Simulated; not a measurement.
Process, species as SMILES: [CH2]SB(C)C -> [CH2]B(C)SC
Geometries: B3LYP-D3(BJ)/def2-TZVP minima from the program, one conformer each, not searched for the lowest. Frequencies are from the program.

Quantity: isomerisation energy (0 K, with B3LYP-D3(BJ) harmonic zero-point energies), in eV. Valence correlation only, unless marked. UHF or UKS for open shells. No spin-orbit coupling. Non-relativistic. Basis-set limits of correlation are two-point, X^-3; Hartree-Fock from the larger set. [CCSD(T)-MP2]/basis is that difference in the basis named.

```json
[
 {"level": "HF/STO-3G", "program": "unnamed code", "isomerisation energy (eV)": "-0.14", "minus last row": "-0.16"},
 {"level": "HF/cc-pVTZ", "program": "unnamed code", "isomerisation energy (eV)": "-0.11", "minus last row": "-0.13"},
 {"level": "B97M-V/def2-TZVPD", "program": "unnamed code", "isomerisation energy (eV)": "0.03", "minus last row": "0.01"},
 {"level": "PBE0/def2-QZVPP", "program": "unnamed code", "isomerisation energy (eV)": "0.04", "minus last row": "0.02"},
 {"level": "r2SCANh-D4/def2-TZVPD", "program": "unnamed code + dftd4", "isomerisation energy (eV)": "0.04", "minus last row": "0.02"},
 {"level": "r2SCANh/def2-TZVPD", "program": "unnamed code", "isomerisation energy (eV)": "0.04", "minus last row": "0.02"},
 {"level": "r2SCAN0/def2-TZVPD", "program": "unnamed code", "isomerisation energy (eV)": "0.04", "minus last row": "0.02"},
 {"level": "CAM-B3LYP-D4/def2-TZVPD", "program": "unnamed code + dftd4", "isomerisation energy (eV)": "0.03", "minus last row": "0.01"},
 {"level": "LC-wPBE-D3(BJ)/def2-TZVPD", "program": "unnamed code + dftd3", "isomerisation energy (eV)": "0.05", "minus last row": "0.03"},
 {"level": "wB97M-V/def2-TZVPD", "program": "unnamed code", "isomerisation energy (eV)": "0.02", "minus last row": "0.00"},
 {"level": "B2GP-PLYP/def2-TZVPD", "program": "unnamed code", "isomerisation energy (eV)": "0.01", "minus last row": "-0.01"},
 {"level": "PBE-QIDH/def2-TZVPD", "program": "unnamed code", "isomerisation energy (eV)": "0.03", "minus last row": "0.01"},
 {"level": "MP2/STO-3G", "program": "unnamed code", "isomerisation energy (eV)": "-0.22", "minus last row": "-0.24"},
 {"level": "MP2/6-31G", "program": "unnamed code", "isomerisation energy (eV)": "-0.27", "minus last row": "-0.29"},
 {"level": "RI-MP2/cc-pV(Q+d)Z", "program": "unnamed code", "isomerisation energy (eV)": "0.01", "minus last row": "-0.01"},
 {"level": "SCS-MP2/cc-pV(D+d)Z", "program": "unnamed code", "isomerisation energy (eV)": "-0.05", "minus last row": "-0.07"},
 {"level": "SCS-MP2/cc-pwCVTZ", "program": "unnamed code", "isomerisation energy (eV)": "-0.03", "minus last row": "-0.05"},
 {"level": "CCSD/6-31G", "program": "unnamed code", "isomerisation energy (eV)": "-0.28", "minus last row": "-0.30"},
 {"level": "CCSD(T) with core electrons (1s frozen past Ne)/cc-pwCVTZ", "program": "unnamed code", "isomerisation energy (eV)": "0.01", "minus last row": "-0.01"},
 {"level": "RI-MP2/CBS(cc-pV(T+d)Z,cc-pV(Q+d)Z)+[CCSD(T)-MP2]/cc-pV(D+d)Z", "program": "unnamed code", "isomerisation energy (eV)": "0.01", "minus last row": "-0.01"},
 {"level": "CCSD(T)/CBS(cc-pV(T+d)Z,cc-pV(Q+d)Z)", "program": "unnamed code", "isomerisation energy (eV)": "0.02", "minus last row": "0.00"}
]
```
